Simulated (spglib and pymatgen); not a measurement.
# Nd₂Pd₂Pb: one structure

A powder of Nd₂Pd₂Pb is tetragonal.

Simulated powder pattern, Ag Kα, λ = 0.560885 Å (kinematic, ideal powder, no thermal factors, no anomalous dispersion; the 18 strongest lines at most, above 1 %, up to 2θ = 30°):

```csv
2θ (°),I/Imax (%)
10.21,14
11.39,22
11.70,65
12.37,100
12.74,69
14.54,10
15.32,15
16.64,11
16.99,21
18.70,14
19.13,18
20.51,9.4
21.30,34
22.32,26
23.41,12
24.45,9.0
27.05,12
27.20,10
```

Task: What lattice and cell parameters give these lines?

Result: Centring P, a = b = 7.9928 Å, c = 3.7960 Å, α = β = γ = 90.00°. Lines: 10.21° (111), 11.39° (220), 11.70° (201), 12.37° (211), 12.74° (310), 14.54° (320), 15.32° (311), 16.64° (410), 16.99° (002), 18.70° (411), 19.13° (331), 20.51° (222), 21.30° (312), 22.32° (511), 23.41° (521), 24.45° (441), 27.05° (621), 27.20° (213). The structure behind the pattern has space group P4/mbm (No. 127); the lines alone need not fix it.

Structure: Materials Project mp-1205552, relaxed with DFT. Worked out with spglib and pymatgen to 0.01 Å.
